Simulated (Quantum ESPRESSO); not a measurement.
**Quadrupole interaction in LiYSe2**

```xyz
4
Lattice="2.0297 1.1718 6.4539 -2.0297 1.1718 6.4539 0.0000 -2.3436 6.4539" Properties=species:S:1:pos:R:3 pbc="T T T"
Li     0.0000     0.0000     9.6809
Y      0.0000     0.0000     0.0000
Se     0.0000     0.0000    14.5423
Se     0.0000     0.0000     4.8194
```
Geometry: a computed entry of the Materials Project; it was not checked against measured cells. It is LiYSe2 in R-3m; whether this form has been observed was not checked. Stability against distortions was not tested. The run has no spin polarisation.

Computed: field gradients by the PAW reconstruction of the field gradient on a scalar-relativistic PBE ground state (a modified build of Quantum ESPRESSO, JTH datasets), 20 Ha, k-mesh 7×7×7 through Γ.

```tsv
site	site symmetry	Vzz (10²¹ V/m²)	η_Q	∣C_Q∣ (MHz)
Li (atom 1)	-3m	under 0.2	–	under 0.19 (⁷Li)
Y (atom 2)	-3m	0.44	0.00	–
Se (atoms 3, 4)	3m	-0.42	0.00	–
```

Quadrupole moments taken as inputs (sizes, barn, from the tables of PySCF and pymatgen): ⁷Li 0.0401.

Convention: |Vzz| is the largest principal value, η_Q = (Vxx − Vyy)/Vzz, |C_Q| = |eQVzz/h|. Cores are frozen. Y, Se had no test against all-electron runs.
